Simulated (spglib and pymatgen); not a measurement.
Simulated powder pattern, Co Kα, λ = 1.79026 Å (kinematic, ideal powder, no thermal factors, no anomalous dispersion; the 14 strongest lines at most, above 1 %, up to 2θ = 90°):

```json
[
 {"2θ (°)": "18.73", "I/Imax (%)": "15"},
 {"2θ (°)": "31.04", "I/Imax (%)": "42"},
 {"2θ (°)": "31.68", "I/Imax (%)": "100"},
 {"2θ (°)": "35.78", "I/Imax (%)": "46"},
 {"2θ (°)": "37.99", "I/Imax (%)": "67"},
 {"2θ (°)": "39.58", "I/Imax (%)": "24"},
 {"2θ (°)": "44.60", "I/Imax (%)": "16"},
 {"2θ (°)": "49.84", "I/Imax (%)": "12"},
 {"2θ (°)": "54.64", "I/Imax (%)": "20"},
 {"2θ (°)": "57.56", "I/Imax (%)": "21"},
 {"2θ (°)": "58.45", "I/Imax (%)": "13"},
 {"2θ (°)": "63.07", "I/Imax (%)": "13"},
 {"2θ (°)": "68.22", "I/Imax (%)": "13"},
 {"2θ (°)": "72.05", "I/Imax (%)": "12"}
]
```

To which candidate does the pattern belong?
(A) Ba2ZnOsO6, Fm-3m (No. 225), a = b = c = 8.1258 Å, α = β = γ = 90.00°
(B) Ba6Os2N6O, R-3, hexagonal axes (No. 148), a = b = 8.1713 Å, c = 17.4832 Å, α = β = 90.00°, γ = 120.00°
(C) Ba3ZnN2O, P4/mmm (No. 123), a = b = 4.1498 Å, c = 9.2928 Å, α = β = γ = 90.00°
(D) BaBiNO5, Cm (No. 8), a = 5.9206 Å, b = 15.7492 Å, c = 6.2274 Å, α = γ = 90.00°, β = 90.32°

B, Ba6Os2N6O, R-3, hexagonal axes (No. 148), a = b = 8.1713 Å, c = 17.4832 Å, α = β = 90.00°, γ = 120.00°

Other candidates: BaBiNO5, DFT-relaxed, Materials Project mp-1228172; Ba2ZnOsO6, DFT-relaxed, Materials Project mp-1205691; Ba3ZnN2O, DFT-relaxed, Materials Project mp-545788.

Structure: Materials Project mp-1104257, relaxed with DFT. Worked out with spglib and pymatgen to 0.01 Å.
